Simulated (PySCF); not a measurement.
C$_{2}$HO$_{2}$, doublet, geometry from GFN2-xTB, atoms displaced at random by about 0.02 Å a coordinate; PBE/STO-3G (PySCF).

Here is a job for PySCF.
```python
from pyscf import gto, scf, dft
from pyscf.geomopt import geometric_solver

mol = gto.Mole()
mol.atom = '''
    C     0.27932756    0.56260393   -0.04764863
    C    -0.07408975   -0.71749385    0.02968255
    O     0.85622869    1.63291404   -0.01158348
    O    -1.13701130   -1.34194785    0.02692183
    H     0.92285043   -1.30697435    0.05201555
'''
mol.basis = 'sto-3g'
mol.spin = 1
mol.verbose = 3
mol.build()

def method(m):
    mf = dft.UKS(m)
    mf.xc = 'pbe'
    return mf

conv, mol_eq = geometric_solver.kernel(method(mol), maxsteps=100, trust=0.02, tmax=0.3)
print('optimisation converged:', conv)
print(mol_eq.tostring(format='xyz'))
mf = method(mol_eq)
mf.kernel()
```

### Question
Predict the main parts of the log of this PySCF run.

### Answer

```
Custom engine selected.
Bonds will be generated from interatomic distances less than 1.20 times sum of covalent radii
15 internal coordinates being used (instead of 15 Cartesians)
Internal coordinate system (atoms numbered from 1):
Distance 1-2
Distance 1-3
Distance 2-4
Distance 2-5
Angle 1-2-5
Angle 4-2-5
LinearAngleX 2-1-3
LinearAngleY 2-1-3
Out-of-Plane 2-1-4-5
Translation-X 1-5
Translation-Y 1-5
Translation-Z 1-5
Rotation-A 1-5
Rotation-B 1-5
Rotation-C 1-5
<class 'geometric.internal.Distance'> : 4
<class 'geometric.internal.Angle'> : 2
<class 'geometric.internal.LinearAngle'> : 2
<class 'geometric.internal.OutOfPlane'> : 1
<class 'geometric.internal.TranslationX'> : 1
<class 'geometric.internal.TranslationY'> : 1
<class 'geometric.internal.TranslationZ'> : 1
<class 'geometric.internal.RotationA'> : 1
<class 'geometric.internal.RotationB'> : 1
<class 'geometric.internal.RotationC'> : 1
> ===== Optimization Info: ====
> Job type: Energy minimization
> Maximum number of optimization cycles: 100
> Initial / maximum trust radius (Angstrom): 0.020 / 0.300
> Convergence Criteria:
> Will converge when all 5 criteria are reached:
>  |Delta-E| < 1.00e-06
>  RMS-Grad  < 3.00e-04
>  Max-Grad  < 4.50e-04
>  RMS-Disp  < 1.20e-03
>  Max-Disp  < 1.80e-03
> === End Optimization Info ===

Geometry optimization cycle 1
Cartesian coordinates (Angstrom)
 Atom        New coordinates             dX        dY        dZ
   C   0.279328   0.562604  -0.047649    0.000000  0.000000  0.000000
   C  -0.074090  -0.717494   0.029683    0.000000  0.000000 -0.000000
   O   0.856229   1.632914  -0.011583    0.000000  0.000000  0.000000
   O  -1.137011  -1.341948   0.026922    0.000000  0.000000  0.000000
   H   0.922850  -1.306974   0.052016    0.000000  0.000000  0.000000

WARN: Mole.unit (angstrom) is changed to Bohr

converged SCF energy = -223.877218025907  <S^2> = 0.75382096  2S+1 = 2.0038173
--------------- UKS_Scanner gradients ---------------
         x                y                z
0 C    -0.0114204996    -0.0677158268     0.0065574822
1 C    -0.0731410259     0.0573344087    -0.0043964384
2 O    -0.0166247595    -0.0330234458    -0.0011879706
3 O     0.1023349804     0.0512401679    -0.0004923755
4 H    -0.0012129145    -0.0078274280    -0.0005063026
----------------------------------------------
cycle 1: E = -223.877218026  dE = -223.877  norm(grad) = 0.167166
Step    0 : Gradient = 7.476e-02/1.144e-01 (rms/max) Energy = -223.8772180259
[...]
[...]
converged SCF energy = -223.901315931521  <S^2> = 0.75474212  2S+1 = 2.0047365
Step   12 : Displace = 1.632e-02/2.269e-02 (rms/max) Trust = 1.018e-01 (+) Grad = 1.241e-03/2.116e-03 (rms/max) E (change) = -223.9013159315 (-7.153e-07) Quality = 0.021
converged SCF energy = -223.90134137359  <S^2> = 0.75476967  2S+1 = 2.004764
Step   13 : Displace = 8.864e-03/1.200e-02 (rms/max) Trust = 8.158e-03 (-) Grad = 7.108e-04/1.239e-03 (rms/max) E (change) = -223.9013413736 (-2.544e-05) Quality = 0.984
converged SCF energy = -223.901345978969  <S^2> = 0.75480367  2S+1 = 2.0047979
Step   14 : Displace = 4.006e-03/5.492e-03 (rms/max) Trust = 1.154e-02 (+) Grad = 7.956e-04/1.282e-03 (rms/max) E (change) = -223.9013459790 (-4.605e-06) Quality = 1.125
converged SCF energy = -223.901351814846  <S^2> = 0.75486462  2S+1 = 2.0048587
Step   15 : Displace = 5.050e-03/6.485e-03 (rms/max) Trust = 1.632e-02 (+) Grad = 8.978e-04/1.466e-03 (rms/max) E (change) = -223.9013518148 (-5.836e-06) Quality = 1.331
converged SCF energy = -223.901367406665  <S^2> = 0.75502477  2S+1 = 2.0050185
Step   16 : Displace = 1.207e-02/1.469e-02 (rms/max) Trust = 2.307e-02 (+) Grad = 9.255e-04/1.477e-03 (rms/max) E (change) = -223.9013674067 (-1.559e-05) Quality = 1.265
converged SCF energy = -223.90138207891  <S^2> = 0.75520767  2S+1 = 2.0052009
Step   17 : Displace = 1.464e-02/1.980e-02 (rms/max) Trust = 3.263e-02 (+) Grad = 6.342e-04/1.052e-03 (rms/max) E (change) = -223.9013820789 (-1.467e-05) Quality = 1.048
converged SCF energy = -223.901386360683  <S^2> = 0.75522097  2S+1 = 2.0052142
Step   18 : Displace = 2.681e-03/4.867e-03 (rms/max) Trust = 4.615e-02 (+) Grad = 2.017e-04/3.182e-04 (rms/max) E (change) = -223.9013863607 (-4.282e-06) Quality = 1.216
[...]
   H   0.880674  -1.615906   0.069886    0.000685 -0.002062 -0.001021
converged SCF energy = -223.901387756647  <S^2> = 0.75519465  2S+1 = 2.0051879
--------------- UKS_Scanner gradients ---------------
         x                y                z
0 C    -0.0000069504     0.0000838681     0.0000034894
1 C    -0.0000833784    -0.0001086341    -0.0000059678
2 O     0.0000407199     0.0000240830     0.0000470049
3 O     0.0000463244     0.0000320916    -0.0000058918
4 H     0.0000028917    -0.0000070719     0.0000125594
----------------------------------------------
cycle 20: E = -223.901387757  dE = -1.39596e-06  norm(grad) = 0.000183732
Step   19 : Displace = 2.941e-03/3.834e-03 (rms/max) Trust = 6.526e-02 (+) Grad = 8.217e-05/1.371e-04 (rms/max) E (change) = -223.9013877566 (-1.396e-06) Quality = 1.047
[...]
Geometry optimization cycle 21
Cartesian coordinates (Angstrom)
 Atom        New coordinates             dX        dY        dZ
   C   0.543534   0.536772  -0.289676   -0.000029 -0.000274 -0.001132
   C   0.068186  -0.838586   0.059294    0.000979 -0.000278  0.000007
   O   0.551930   1.709854   0.108845   -0.002904  0.000220 -0.002526
   O  -1.198444  -1.087991   0.042789    0.000876  0.000067  0.000778
   H   0.881507  -1.616290   0.069625    0.000833 -0.000384 -0.000262
converged SCF energy = -223.901387891719  <S^2> = 0.75518618  2S+1 = 2.0051795
--------------- UKS_Scanner gradients ---------------
         x                y                z
0 C     0.0000093637     0.0001018248    -0.0000085605
1 C    -0.0000936491    -0.0001031266     0.0000122124
2 O     0.0000136803    -0.0000123873     0.0000496826
3 O     0.0000727741     0.0000557462    -0.0000072914
4 H    -0.0000030618    -0.0000155075     0.0000071410
----------------------------------------------
cycle 21: E = -223.901387892  dE = -1.35073e-07  norm(grad) = 0.000204084
Step   20 : Displace = 1.048e-03/1.403e-03 (rms/max) Trust = 9.230e-02 (+) Grad = 9.127e-05/1.398e-04 (rms/max) E (change) = -223.9013878917 (-1.351e-07) Quality = 0.530
[...]
Converged! =D

optimisation converged: True
5
XYZ from PySCF
C           0.54353421        0.53677234       -0.28967620
C           0.06818588       -0.83858642        0.05929370
O           0.55192980        1.70985367        0.10884507
O          -1.19844450       -1.08799099        0.04278879
H           0.88150682       -1.61629021        0.06962462

converged SCF energy = -223.901387892332  <S^2> = 0.75518588  2S+1 = 2.0051792
```
